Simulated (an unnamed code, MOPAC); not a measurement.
The molecule SiF-, multiplicity 3 (lowest of 2S+1 = 1, 3, 5 at CCSD(T)/def2-TZVPP on PBE0 minima; our sources give no spin for the ground state, which may be another).

Seven points along R, fitted to fifth degree in 1/R; most abundant isotopes. In def2 and cc sets the state is the lowest found near the PBE0 minimum, followed along R.

Run with the unnamed code (Gaussian basis) for Hartree–Fock, density functionals and correlated methods; MOPAC for AM1, PM6 (differences of heats of formation). Values without a source in brackets are computed.

| level | r_e (Å) | ω_e (cm⁻¹) | ω_e x_e (cm⁻¹) | α_e (cm⁻¹) |
|---|---|---|---|---|
| AM1 | 1.628 | 1139 | 7.4 | 0.0036 |
| PM6 | 1.719 | 680 | 5.4 | 0.00066 |
| SVWN5/def2-TZVPP | 1.696 | 666 | 4.9 | 0.0056 |
| PBE/def2-TZVPP | 1.726 | 624 | 4.8 | 0.0056 |
| r2SCAN/def2-TZVPP | 1.701 | 661 | 5.2 | 0.0057 |
| B97M-V/def2-TZVPP | 1.693 | 667 | 5.4 | 0.0058 |
| B3LYP/def2-TZVPP | 1.713 | 640 | 5.1 | 0.0057 |
| PBE0/def2-TZVPP | 1.701 | 662 | 5.0 | 0.0056 |
| BHLYP/def2-TZVPP | 1.688 | 679 | 5.3 | 0.0057 |
| CAM-B3LYP/def2-TZVPP | 1.702 | 660 | 5.1 | 0.0056 |
| wB97X-V/def2-TZVPP | 1.707 | 661 | 5.0 | 0.0055 |
| wB97M-V/def2-TZVPP | 1.709 | 654 | 5.0 | 0.0055 |
| B2PLYP/def2-TZVPP | 1.709 | 650 | 5.0 | 0.0056 |
| CCSD/aug-cc-pV(T+d)Z | 1.689 | 667 | 5.2 | 0.0058 |
| CCSD/def2-TZVPP | 1.699 | 674 | 5.1 | 0.0055 |
| CCSD/aug-cc-pV(Q+d)Z | 1.680 | 684 | 5.4 | 0.0058 |
| CCSD/def2-QZVPP | 1.688 | 678 | 5.1 | 0.0057 |
| CCSD(T)/aug-cc-pV(T+d)Z | 1.695 | 655 | 5.1 | 0.0059 |
| CCSD(T)/def2-TZVPP | 1.704 | 665 | 5.0 | 0.0055 |
| CCSD(T)/aug-cc-pV(Q+d)Z | 1.686 | 671 | 5.3 | 0.0059 |
| CCSD(T)/def2-QZVPP | 1.694 | 667 | 5.1 | 0.0057 |
| CCSD(T)/CBS(aug-cc-pV(T+d)Z, aug-cc-pV(Q+d)Z) | 1.684 | 675 | 5.3 | 0.0058 |
| CCSD(T)/CBS(def2-TZVPP, def2-QZVPP) | 1.695 | 664 | 5.1 | 0.0057 |

Correlated levels freeze the cores. CBS(a, b) extrapolates the correlation energy as X⁻³ and adds the Hartree–Fock energy of set b. The state that AM1, PM6 reach isn't checked.

The unnamed code is a first-principles code.
